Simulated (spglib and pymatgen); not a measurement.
An unreduced description of a crystal follows.

```
CELL_PARAMETERS angstrom
      9.17145    -1.01537     4.38584
     -8.45065    -2.96811    -4.91518
      6.75549    -2.58338    -2.84822
ATOMIC_POSITIONS crystal
  Ga 0.19632 0.76988 0.85970
  Ga 0.69632 0.26988 0.35970
  Ga 0.23644 0.94992 0.24962
  Ga 0.80048 0.00546 0.43983
  Ga 0.19790 0.40288 0.04241
  Ga 0.19474 0.13688 0.67699
  Ga 0.59216 0.53430 0.27957
  Ga 0.15620 0.58984 0.46978
  Lu 0.80815 0.14049 0.86848
  Lu 0.58449 0.39927 0.85092
  Ni 0.76655 0.79329 0.56288
  Ni 0.62609 0.74647 0.15652
```

**Question.** Reduce this cell to its standard setting and name the space group.

**Answer.** Orthorhombic, point group mmm, Pearson symbol oS24; the primitive cell holds 12 atoms. Sites, in one of the equivalent choices of origin:

Space group Cmcm (No. 63); a = 4.0826 Å, b = 15.0280 Å, c = 6.6147 Å, α = β = γ = 90.00°

| atom | site | symmetry | x | y | z |
|---|---|---|---|---|---|
| Lu | 4c | m2m | 0.0000 | 0.1206 | 0.2500 |
| Ga | 4b | 2/m.. | 0.0000 | 0.5000 | 0.0000 |
| Ga | 4c | m2m | 0.0000 | 0.0700 | 0.7500 |
| Ga | 8f | m.. | 0.0000 | 0.3157 | 0.0513 |
| Ni | 4c | m2m | 0.0000 | 0.2266 | 0.7500 |

The structure is the DFT-relaxed one (GGA, GGA+U or r2SCAN) of Materials Project entry mp-1103114. Analysis: spglib and pymatgen, 0.01 Å.
